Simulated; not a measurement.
Worked example: self-consistent single point of Zr (P-3m1, 2 atoms in the cell) in the unnamed code.

Level of theory: PBE (plane waves, PAW; the unnamed code).

```
CELL_PARAMETERS angstrom
      1.62308    -2.81125     0.00000
      1.62308     2.81125     0.00000
      0.00000     0.00000     5.17575
ATOMIC_POSITIONS crystal
  Zr 0.33333 0.66667 0.25966
  Zr 0.66667 0.33333 0.75000
```

Reference input (self-consistent single point, DFT, PBE, plane waves, default PAW files): basis.ecutwfc = 420 eV; kpoints.mp_grid.grid = 12 12 7; hamiltonian.xc = pbe; hamiltonian.pseudopotentials = {kind: paw} (the program's default PAW files); scf.occupations.method = gaussian; scf.occupations.width = 0.1 eV. This run's input differs from it in these lines:

Input for the unnamed code:
```diff
@@ -10,3 +10,3 @@
 basis:
-  ecutwfc: 420.0
+  ecutwfc: 210.0
 kpoints:
```

Log, with long lists cut:

```
SCF iter   1: F=—  HF=-8366.030077 eV  |F-HF|=—  |Δ(HF+E_count)|=         —  Δρ=2.31e-2  dr2=8.67e-2  ethr=1.77e-3  ⟨swp⟩=3.2  Hψ=7213  notcnv=0
all-band conjugate gradients solve this SCF's bands
preconditioner: auto → Kerker (q_TF=auto, 2.437 Å⁻¹)
SCF iter   2: F=—  HF=-8366.010243 eV  |F-HF|=—  |Δ(HF+E_count)|=   1.98e-2  Δρ=1.18e-2  dr2=2.18e-2  ethr=3.61e-4  ⟨swp⟩=2.0  Hψ=3065  notcnv=0  defer=7
SCF iter   3: F=—  HF=-8366.005069 eV  |F-HF|=—  |Δ(HF+E_count)|=   5.17e-3  Δρ=6.30e-4  dr2=8.45e-5  ethr=9.10e-5  ⟨swp⟩=2.0  Hψ=3559  notcnv=0  defer=7
SCF iter   4: F=—  HF=-8366.005121 eV  |F-HF|=—  |Δ(HF+E_count)|=   5.19e-5  Δρ=7.30e-5  dr2=2.24e-6  ethr=3.52e-7  ⟨swp⟩=2.0  Hψ=2210  notcnv=0  defer=7
SCF iter   5: F=—  HF=-8366.005121 eV  |F-HF|=—  |Δ(HF+E_count)|=   3.22e-7  Δρ=2.02e-5  dr2=1.63e-7  ethr=9.32e-9  ⟨swp⟩=2.5  Hψ=2816  notcnv=0  defer=7
SCF iter   6: F=-8366.005121 eV  HF=-8366.005121 eV  |F-HF|=4.37e-11  |Δ(HF+E_count)|=   2.35e-8  Δρ=2.46e-6  dr2=2.28e-9  ethr=4.17e-10  ⟨swp⟩=3.2  Hψ=4820  notcnv=0
SCF 1 converged in 6 iterations: F = -8366.005121 eV  dr2 = 2.28e-9
Free energy (F): -8366.005121 eV
Internal energy: -8365.993202 eV  (E = F + TS)
E sigma→0 (E₀):  -8365.999162 eV
Entropy (-TS):   -0.011920 eV (-5.960 meV/atom)
Fermi energy:    13.834947 eV
--- Forces (eV/Å), atoms counted from 1 ---
  atom   1  Zr     0.00000000     0.00000000    -0.17666123
  atom   2  Zr     0.00000000     0.00000000     0.17666123
--- Stress (GPa, compression-positive) ---
       -1.321581       0.000000      -0.000000
        0.000000      -1.321581      -0.000000
       -0.000000      -0.000000      -0.899087
  P = ⅓ Tr σ = -1.1807 GPa (-11.807 kbar)
  The stress holds the Pulay correction. Without it, at fixed plane waves, as pw.x and ABINIT print it: P = -30.8903 GPa
```

The run converged in 6 iterations. Against the reference run the free energy goes up by 831 meV/atom, the pressure goes from -0.75 to -1.18 GPa and the largest force moves little (0.174 to 0.177 eV/Å).

The starting cell has typed, rounded lattice constants, without a prior relaxation at this level. Its lattice was rescaled by up to half a per cent. One atom was moved a little off its site on purpose. The unnamed code's pressure includes its estimate of the finite-basis (Pulay) stress. Without the estimate this run gives -30.89 GPa. The cutoff lies below the one recommended for these files.
